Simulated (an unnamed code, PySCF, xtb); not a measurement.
Dimer: PH3 (SMILES P) (first 4 atoms) with CH3NO (SMILES NC=O); geometry from B3LYP-D3(BJ)/def2-TZVP, rigid monomers moved along the line of their centres of mass till P1···H9 is 3.10 Å.
(charge 0, multiplicity 1):
```xyz
10

P      0.16397     0.56537    -0.26264
H      1.43980     0.92575    -0.75947
H      0.14944    -0.69933    -0.89888
H     -0.54722     1.21843    -1.29842
N     -0.53081     0.64767     3.77813
C      0.24023    -0.21368     4.48100
O      0.20354    -0.36860     5.68195
H     -1.20040     1.21865     4.26808
H     -0.44615     0.72139     2.77584
H      0.93096    -0.78124     3.82970
```

Interaction energies are E(AB) − E(A) − E(B) at the monomers' geometry in the complex; basis-set methods are counterpoise corrected. Rows marked so take none.

Rows in STO-3G carry no dispersion term and start afresh at each structure.

The values were computed with the unnamed code (Gaussian basis) for Hartree–Fock, density functionals and correlated methods; PySCF for STO-3G rows; xtb for the GFN methods. Values without a source in brackets are computed.

Q: What interaction energy does GFN1-xTB give?

A: -6 kJ/mol

The unnamed code is an electronic-structure program.
